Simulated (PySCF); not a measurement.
Gas-phase reaction: H₂Te + 4 F₂ ⇌ TeF₆ + 2 HF

Computed with PySCF (xtb for GFN2) and rigid-rotor harmonic-oscillator thermochemistry at 1 bar. † marks an energy on the PBE0/def2-TZVP geometry and frequencies; other levels use their own. MP2 and CCSD(T) freeze the core. All species are closed-shell singlets. Te: scalar-relativistic def2 core potential, no spin-orbit coupling. MP2 isn't extrapolated to the basis-set limit; its ΔH°(298 K) is -1886.4 kJ in def2-SVP and -2074.4 kJ in def2-TZVPP. CCSD(T) isn't extrapolated to the basis-set limit. The harmonic model lacks anharmonicity and excited electronic states, which grow with temperature; levels with a mode under 35 cm⁻¹ are left out.

ΔH° and ΔS° at 298 K: CCSD(T)/def2-SVP† -1736 kJ, -352 J/K; GFN2-xTB -1644 kJ, -304 J/K; M06-2X/def2-TZVP† -2077 kJ, -352 J/K; MP2/def2-SVP† -1886 kJ, -352 J/K; PBE/def2-SVP -1703 kJ, -343 J/K; PBE/def2-TZVP† -1869 kJ, -352 J/K.

With the heat capacities included, give log10 K (1 bar) at 800, 1400, 1600, 1800, 2500 K from CCSD(T)/def2-SVP†, GFN2-xTB, M06-2X/def2-TZVP†, MP2/def2-SVP†, PBE/def2-SVP, PBE/def2-TZVP†.


```tsv
T (K)	CCSD(T)/def2-SVP†	GFN2-xTB	M06-2X/def2-TZVP†	MP2/def2-SVP†	PBE/def2-SVP	PBE/def2-TZVP†
800	95.4	92.0	117.7	105.3	93.8	104.1
1400	47.4	46.5	60.1	53.0	46.6	52.3
1600	39.4	39.0	50.5	44.3	38.8	43.7
1800	33.2	33.1	43.1	37.6	32.7	37.1
2500	19.4	20.1	26.5	22.5	19.2	22.2
```
